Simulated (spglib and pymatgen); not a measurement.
**CaCuGe structure problem**

The cell below is in an arbitrary setting: basis, origin, orientation and order of atoms are not standard.

```
CELL_PARAMETERS angstrom
    -21.26731    -4.33804     7.42217
     21.26731     4.33804     0.00000
    -21.26731     0.00000     7.42217
ATOMIC_POSITIONS crystal
  Ca 0.16211 0.12236 0.04472
  Ca 0.82181 0.78206 0.37622
  Ca 0.57291 0.53316 0.54472
  Ca 0.74701 0.20726 0.87942
  Ca 0.31861 0.77886 0.37942
  Ca 0.40671 0.86696 0.21092
  Ca 0.66071 0.12096 0.04412
  Ca 0.07551 0.53576 0.54412
  Ca 0.49331 0.45356 0.71152
  Ca 0.90811 0.86836 0.21152
  Ca 0.25021 0.21046 0.87622
  Ca 0.99591 0.45616 0.71092
  Cu 0.04781 0.00806 0.78012
  Cu 0.17851 0.63876 0.81502
  Cu 0.35811 0.31836 0.14282
  Cu 0.38811 0.84836 0.61282
  Cu 0.55291 0.51316 0.94062
  Cu 0.21071 0.67096 0.11282
  Cu 0.52101 0.98126 0.47552
  Cu 0.35241 0.81266 0.97552
  Cu 0.01591 0.47616 0.31502
  Cu 0.39031 0.35056 0.44062
  Cu 0.21641 0.17666 0.28012
  Cu 0.18071 0.14096 0.64282
  Ge 0.51181 0.47206 0.30882
  Ge 0.01741 0.97766 0.47972
  Ge 0.05701 0.51726 0.94682
  Ge 0.88571 0.84596 0.60802
  Ge 0.72271 0.68296 0.10802
  Ge 0.72121 0.18146 0.27592
  Ge 0.84761 0.80786 0.97972
  Ge 0.68311 0.14336 0.64762
  Ge 0.69501 0.65526 0.80882
  Ge 0.87381 0.33406 0.44682
  Ge 0.84611 0.30636 0.14762
  Ge 0.55141 0.01166 0.77592
```

Problem. Reduce this cell to its standard setting and name the space group.

Solution. Orthorhombic, point group mmm, Pearson symbol oP36; the primitive cell holds 36 atoms. Sites, in one of the equivalent choices of origin:

Space group Pnma (No. 62); a = 21.267 Å, b = 4.338 Å, c = 7.422 Å, α = β = γ = 90.00°

| atom | site | symmetry | x | y | z |
|---|---|---|---|---|---|
| Ca | 4c | .m. | 0.0016 | 0.2500 | 0.7142 |
| Ca | 4c | .m. | 0.1663 | 0.2500 | 0.7926 |
| Ca | 4c | .m. | 0.1669 | 0.7500 | 0.2054 |
| Cu | 4c | .m. | 0.0977 | 0.2500 | 0.4157 |
| Cu | 4c | .m. | 0.2350 | 0.2500 | 0.4113 |
| Cu | 4c | .m. | 0.4372 | 0.2500 | 0.4187 |
| Ge | 4c | .m. | 0.0690 | 0.2500 | 0.0916 |
| Ge | 4c | .m. | 0.2698 | 0.2500 | 0.0815 |
| Ge | 4c | .m. | 0.3981 | 0.2500 | 0.0849 |

The structure is the DFT-relaxed one (GGA, GGA+U or r2SCAN) of Materials Project entry mp-21779. Worked out with spglib and pymatgen to 0.01 Å.
